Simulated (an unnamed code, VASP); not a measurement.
# C (Diamond) in two plane-wave programs

One calculation is typed for both programs; each brings its own data sets and cutoff. How far apart do they land?

Program: the unnamed code. Level of theory: plane waves, with VASP 6.6.1 beside it; zone-centre phonons at PBEsol and relaxation of cell and atoms at PBEsol with D3(BJ). Results are calculated unless marked as measured.

## Step 1: The structure

It takes space group Fd-3m (No. 227, cubic). Conventional cell: a = 3.557 Å, b = 3.557 Å, c = 3.557 Å, α = 90.00°, β = 90.00°, γ = 90.00°. Nearest to C lie 4 C at 1.54 Å.

Coordinates:

```cif
data_structure
_symmetry_space_group_name_H-M 'Fd-3m:1'
_symmetry_Int_Tables_number 227
_cell_length_a 3.5566
_cell_length_b 3.5566
_cell_length_c 3.5566
_cell_angle_alpha 90.000
_cell_angle_beta 90.000
_cell_angle_gamma 90.000
_cell_volume 44.99
loop_
_atom_site_label
_atom_site_type_symbol
_atom_site_symmetry_multiplicity
_atom_site_Wyckoff_symbol
_atom_site_fract_x
_atom_site_fract_y
_atom_site_fract_z
_atom_site_occupancy
C1 C 8 a 0.25000 0.25000 0.25000 1
```

## Step 2: unnamed code: zone-centre phonons, PBEsol

The unnamed code runs on its default PAW (the set named soft_2) files.

Second derivatives magnify differences that forces hide, and they need a tight electronic threshold.

input.yaml

```yaml
crystal:
  lattice:
    - [0.0, 1.7783247122, 1.7783247122]
    - [1.7783247122, 0.0, 1.7783247122]
    - [1.7783247122, 1.7783247122, 0.0]
  atoms:
    - { symbol: C, position: [0.75, 0.75, 0.75] }
    - { symbol: C, position: [0.5, 0.5, 0.5] }
hamiltonian:
  xc: pbesol
  pseudopotentials: { kind: paw }
kpoints:
  mp_grid: { grid: [14, 14, 14] }
scf:
  occupations: { method: fixed }
phonons:
  method: dfpt
  qpoints: [[0, 0, 0]]
  dielectric: true
  rigid_motions: translations
```

Launch:

```
$ dft run input.yaml --threads 4 --pin off --max-ram 9216MiB --backend cpu --events-out ev --progress --plain --runs-dir out
```

Numbers of over 12 decimals in the logs are rounded to 6 here.

Log:

```text
Engine: dft, x86_64-unknown-linux-gnu
Pseudopotentials: kind: paw
Pseudopotential: C, paw, valence charge 4, recommended cutoff 420 eV (normal), C.paw
Functional definition: PBEsol
  exchange = pbesol_x
  correlation = pbesol_c
Crystal: 2 atoms, lattice volume = 11.248 Å³
Basis set: ecut = 420 eV, 229 PW (Γ), exchange–correlation on 40×40×40 points (8 copies of the dense FFT grid, shifted against one another)
Bands: 8, of which v1, the nominal top of the filled ones, is band 4 counted from 1 (3 counted from 0)
Symmetry: 48 space group operations
k-points: 428 of 2744 (irreducible under 4 space group operations, time reversal used)
Non-local potential: C, projectors of the file, l = 0: 2, l = 1: 2, l = 2: 1
PAW form: soft (Blöchl's): semilocal exchange-correlation on the pseudo side does not see the compensation charge
PAW frozen core: C, regenerated for the run's functional, and the local potential with it (the file was generated under x = pbe(κ = 0.804, μ = 0.219515), c = pbe(β = 0.066725))
PAW one-centre angular grid: C, 110 points (default); XC on 64 Gauss nodes
Initial density: superposition of atomic densities (neutral atoms: chi_scale 0, normalization atom), corrected by the library's trained network
Initial wavefunctions: pseudopotential atomic-orbital guess
Functional: x = pbesol(κ = 0.804, μ = 0.123457), c = pbesol(β = 0.046)
SCF iter   1: F=—  HF=-493.336753 eV  |F-HF|=—  |Δ(HF+E_count)|=         —  Δρ=5.58e-3  dr2=2.85e-3  ethr=1.77e-3  ⟨swp⟩=3.9  Hψ=20154  notcnv=0  defer=727
preconditioner: auto → none  [insulator: Δε(μ)=4.004 eV  Ē_g=19.705 eV  n_scr=0 (ndim 8)  ℏωp=31.3 eV  f_vac=0.000  ε∞_Penn≈3.5]
SCF iter   2: F=—  HF=-493.335948 eV  |F-HF|=—  |Δ(HF+E_count)|=   8.05e-4  Δρ=2.03e-3  dr2=3.54e-4  ethr=3.56e-5  ⟨swp⟩=2.0  Hψ=7714  notcnv=0  defer=844
SCF iter   3: F=—  HF=-493.335892 eV  |F-HF|=—  |Δ(HF+E_count)|=   5.65e-5  Δρ=2.48e-4  dr2=2.43e-6  ethr=4.42e-6  ⟨swp⟩=3.0  Hψ=5999  notcnv=0  defer=849
SCF iter   4: F=—  HF=-493.335894 eV  |F-HF|=—  |Δ(HF+E_count)|=   1.82e-6  Δρ=2.25e-5  dr2=3.54e-8  ethr=3.03e-8  ⟨swp⟩=2.0  Hψ=5021  notcnv=0
SCF iter   5: F=—  HF=-493.335893 eV  |F-HF|=—  |Δ(HF+E_count)|=   3.00e-7  Δρ=1.85e-6  dr2=1.05e-10  ethr=4.42e-10  ⟨swp⟩=2.3  Hψ=5241  notcnv=0
SCF iter   6: F=-493.335893 eV  HF=-493.335893 eV  |F-HF|=5.68e-14  |Δ(HF+E_count)|=  9.57e-11  Δρ=4.18e-8  dr2=4.41e-14  ethr=1.25e-12  ⟨swp⟩=5.4  Hψ=13542  notcnv=0
SCF 1 converged in 6 iterations: F = -493.335893 eV  dr2 = 4.41e-14
  greatest PAW one-centre occupation: 0.643 electrons in one spin orbital (limit 2), on the C atom at site 1 (counted from 0), in its partial waves of l = 0
NSCF: frozen V_eff on 2 k-points
DFPT response loops at Γ: preconditioner auto → none (the input reference at scf.mixing.eps_inf says where Resta's filter doesn't serve); β = 0.50; Broyden in place of MSR1
── the response to a field inside a basis, on 14×14×14 k-points: an SCF that follows is theirs, and a resumed run solves both again ──
Bands: 5, of which v1, the nominal top of the filled ones, is band 4 counted from 1 (3 counted from 0)
k-points: 280 of 2744 (irreducible under 12 space group operations)
Initial density: handed on by an earlier stage of this run
Initial wavefunctions: pseudopotential atomic-orbital guess (no wavefunctions were taken with the density)
Eigensolver: Dense (280 Hₖ)
SCF iter   1: F=—  HF=-493.340131 eV  |F-HF|=—  |Δ(HF+E_count)|=         —  Δρ=7.42e-4  dr2=9.02e-6  ethr=1.00e-1
preconditioner: auto → none  [insulator: Δε(μ)=4.201 eV  Ē_g=16.000 eV  n_scr=0 (ndim 8)  ℏωp=31.3 eV  f_vac=0.000  ε∞_Penn≈4.8]
SCF iter   2: F=—  HF=-493.340136 eV  |F-HF|=—  |Δ(HF+E_count)|=   5.15e-6  Δρ=3.66e-4  dr2=2.01e-6  ethr=1.13e-7
SCF iter   3: F=-493.340138 eV  HF=-493.340138 eV  |F-HF|=8.09e-9  |Δ(HF+E_count)|=   2.11e-6  Δρ=1.91e-5  dr2=5.82e-9  ethr=2.51e-8
SCF 1 converged in 3 iterations: F = -493.340138 eV  dr2 = 5.82e-9
DFPT response loops at Γ: mixed as the last ones told, above
SCF converged after 6 iterations
Free energy (F): -493.335893 eV
Harris-Foulkes:  -493.335893 eV  (|F-HF|=5.68e-14)
Internal energy: -493.335893 eV  (E = F + TS)
E sigma→0 (E₀):  -493.335893 eV
Fermi energy:    13.443468 eV
--- Per-component energies (eV) ---
  E_band       = 35.090186
  E_kinetic    = 184.507047
  E_local      = -121.022065  (includes V_loc(G=0)·N_el)
  E_nonlocal   = 53.480021
  E_hartree    = 26.190579
  E_xc         = -96.874659
  E_vxc        = -120.636797  (∫ρ·V_xc dr)
  E_paw        = -190.710470  (= ΣΔE_a)
  E_vpaw       = -13.619198  (= ΣTr[D̂ρ^β])
  E_aug_tail   = 0.000018  (compensation charges beyond the density's cutoff)
  E_ewald      = -348.948565
  E_core_change = 0.042201  (= ΣΔE_core)
  E_smearing   = -0.000000  (= −TS)
  E_closure    = -0.000000  (closes the sum)
  Σ components = -493.335893   (vs F -493.335893, Δ=0.00e0)
--- Band table (eV; the first three rows and the last of 428) ---
  k-point 0: bands = ["-8.1925", "13.4435", "13.4435", "13.4435", "19.0072", "19.0072", "19.0072", "26.9493"]
  k-point 1: bands = ["-8.0500", "12.4954", "13.1955", "13.1955", "19.3309", "19.3309", "19.5753", "27.0595"]
  k-point 2: bands = ["-7.6238", "10.4290", "12.6202", "12.6202", "20.0862", "20.0862", "20.5543", "27.3804"]
  k-point 427: bands = ["0.5697", "1.9984", "4.5406", "5.9096", "23.1074", "24.1270", "26.1158", "26.4254"]
--- Phonons (Γ-DFPT): 1 representative perturbation + reference, on 428 of 2744 k-points (Σ response iterations 3) ---
  k mesh reduced under 4 symmetry operations, with k and −k counted as one. Each operation leaves every solved perturbation unchanged. A smaller set is not considered because the run solves the response to a homogeneous field
  ASR residual: 1.576e-7 → 0.000e0 eV/Å²; symmetrization residual: 6.916e-14 eV/Å²
  ASR residual per site (eV/Å²): 1.58e-7 1.58e-7
  Γ frequencies (cm⁻¹): 0.00 0.00 0.00 1303.09 1303.09 1303.09
  ε∞ (high-frequency dielectric tensor):
        5.872097    -0.000000     0.000000
       -0.000000     5.872097    -0.000000
        0.000000    -0.000000     5.872097
  ε⁰ (static dielectric tensor: ions relaxed, cell fixed):
        5.872097    -0.000000     0.000000
       -0.000000     5.872097    -0.000000
        0.000000    -0.000000     5.872097
  ε⁰ − ε∞ (ionic part):
        0.000000    -0.000000     0.000000
       -0.000000     0.000000    -0.000000
        0.000000    -0.000000     0.000000
  softest optical mode at Γ: 1303.09 cm⁻¹; the repairs (sum rule, projections) moved no ω² at Γ by more than (0.06 cm⁻¹)²
  Born effective charges Z* (e; rows j = field, columns β = displacement):
    site 0:
        -0.00000   -0.00000   -0.00000
         0.00000   -0.00000    0.00000
        -0.00000    0.00000   -0.00000
    site 1:
         0.00000    0.00000    0.00000
        -0.00000    0.00000   -0.00000
         0.00000   -0.00000    0.00000
  Z* charge neutrality: 5.568e-4 e pre-enforcement
  solved inside a basis spanned on kpoints, on 14×14×14 k-points, its susceptibility summed on 20×20×20: ε∞ is read to err by 1.6e-2, Z* by 4.4e-3 e (field_mesh: kpoints solves on kpoints)
  optical modes at Γ without the LO–TO term, one row a degenerate level:
      ω (cm⁻¹)  modes    IR ((D/Å)²/amu)
       1303.09      3             0.0000
  optical modes at Γ + LO–TO along q̂ = [1.0000, 0.0000, 0.0000]:
      ω (cm⁻¹)  modes    IR ((D/Å)²/amu)
       1303.09      3             0.0000
  optical modes at Γ + LO–TO along q̂ = [0.0000, 1.0000, 0.0000]:
      ω (cm⁻¹)  modes    IR ((D/Å)²/amu)
       1303.09      3             0.0000
  optical modes at Γ + LO–TO along q̂ = [0.0000, 0.0000, 1.0000]:
      ω (cm⁻¹)  modes    IR ((D/Å)²/amu)
       1303.09      3             0.0000
--- Phonons (arbitrary-q DFPT): 1 explicit q-point ---
  q = [0, 0, 0] (of the zone-centre solve; hermiticity 1.14e-15, symmetrization 1.53e-15): 0.00 0.00 0.00 1303.09 1303.09 1303.09
  sum rule: each row above includes the acoustic sum rule's correction from the zone centre's row sums; it moved no ω² by more than (0.06 cm⁻¹)²
```

The job ended after 7.1 s (4 threads of Intel Xeon Platinum 8488C (Sapphire Rapids), shared host; peak memory 0.61 GiB; 26 s of CPU time).

(Part 1 of 3 ends here.)

[Lines on the potential files, build, host, timing and source positions are cut from VASP's logs without a mark.]

[Logs are printed without paths, hosts, clocks, repeated set-up lines and the standing remarks that a program may print on its own settings, such as how far it seeks lower states.]

[Hosts, paths, dates, database ids (printed as entryN), source tags and the programs' standing remarks are cut or masked in the printed files.]
